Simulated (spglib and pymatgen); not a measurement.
**PrCoC2: one structure**

PrCoC2: monoclinic, a = 5.3975 Å, b = 5.4033 Å, c = 7.3812 Å, α = 90.00°, β = 102.16°, γ = 90.00°.

### Question
Compute d for (-1 3 -2) and (032) and their interplanar angle.

### Answer
d(-1 3 -2) = 1.502 Å, d(032) = 1.611 Å, angle between normals 57.8°; both lie in the zone [12 2 -3].

### Question
Compute d for (-2 3 3) and (013) and their interplanar angle.

### Answer
d(-2 3 3) = 1.338 Å, d(013) = 2.197 Å, angle between normals 44.5°; both lie in the zone [3 3 -1].

### Question
Compute d for (0 -2 3) and (111) and their interplanar angle.

### Answer
d(0 -2 3) = 1.796 Å, d(111) = 3.155 Å, angle between normals 88.1°; both lie in the zone [-5 3 2].

The structure is the DFT-relaxed one (GGA, GGA+U or r2SCAN) of Materials Project entry mp-567341. Worked out with spglib and pymatgen to 0.01 Å.
